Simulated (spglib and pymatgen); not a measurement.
```cif
data_Mo2O10P2
_chemical_formula_sum 'Mo2 P2 O10'
_space_group_name_H-M_alt 'P4/n :1'
_space_group_IT_number 85
_space_group_name_Hall 'P 4ab -1ab'
_cell_length_a 6.20613
_cell_length_b 6.20613
_cell_length_c 4.21420
_cell_angle_alpha 90.000
_cell_angle_beta 90.000
_cell_angle_gamma 90.000
loop_
_space_group_symop_operation_xyz
  'x, y, z'
  '-y+1/2, x+1/2, z'
  '-x, -y, z'
  'y+1/2, -x+1/2, z'
  '-x+1/2, -y+1/2, -z'
  'y, -x, -z'
  'x+1/2, y+1/2, -z'
  '-y, x, -z'
loop_
_atom_site_label
_atom_site_type_symbol
_atom_site_symmetry_multiplicity
_atom_site_Wyckoff_symbol
_atom_site_fract_x
_atom_site_fract_y
_atom_site_fract_z
_atom_site_occupancy
Mo1 Mo 2 c 0.50000 0.00000 0.19463 1
P1 P 2 b 0.50000 0.50000 0.50000 1
O1 O 8 g 0.19291 0.05586 0.29058 1
O2 O 2 c 0.00000 0.50000 0.20314 1
```

Describe the stacking of atomic layers parallel to (110) and the surface mesh of an ideal cut.

Surface mesh 4.214 Å × 8.777 Å, angle 90.0°, area 36.99 Å². The stacking repeats (up to a lateral shift) every 4.388 Å. Layers (atoms within 0.1 Å grouped), per mesh:

```
layer  height (Å)   atoms  gap to next (Å)
-----  ----------  ------  ---------------
1            0.00  Mo2 O2             1.10
2            1.10      O2             0.49
3            1.59      O2             0.60
4            2.19      P2             0.60
5            2.80      O2             0.49
6            3.29      O2             1.10
```

Coordinates from mp-504818 of the Materials Project (computed, not measured). By spglib and pymatgen, symprec 0.01 Å.
